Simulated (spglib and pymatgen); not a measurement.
This cell was written in a non-standard basis with a shifted origin.

```
Dy2CdS4
1.0
    6.89142     4.36051   -11.08889
    2.64764    -1.96151   -13.36457
    4.34820     3.77474   -18.59524
Cd Dy S
2 4 8
Direct
  0.77067   0.53364   0.38082
  0.77067   0.53364   0.63082
  0.27067   0.53364   0.50582
  0.77067   0.03364   0.50582
  0.77067   0.53364   0.00582
  0.27067   0.03364   0.50582
  0.29891   0.53364   0.23464
  0.77067   0.00540   0.77700
  0.77067   0.53364   0.76288
  0.29891   0.06188   0.72052
  0.24243   0.53364   0.77700
  0.24243   0.00540   0.29112
  0.77067   0.53364   0.24876
  0.77067   0.06188   0.23464
```

Problem. Reduce this cell to its standard setting and name the space group.

Solution. Cubic, point group m-3m, Pearson symbol cF56, spinel structure; the primitive cell holds 14 atoms. Sites, in one of the equivalent choices of origin:

Space group Fd-3m, origin choice 1 (No. 227); a = 11.239 Å, b = 11.239 Å, c = 11.239 Å, α = 90.00°, β = 90.00°, γ = 90.00°

```
atom  site  symmetry       x       y       z
----  ----  --------  ------  ------  ------
Dy     16c      .-3m  0.1250  0.1250  0.1250
Cd      8b      -43m  0.5000  0.5000  0.5000
S      32e       .3m  0.3679  0.3679  0.3679
```

Structure: Materials Project mp-16267, relaxed with DFT. Worked out with spglib and pymatgen to 0.01 Å.
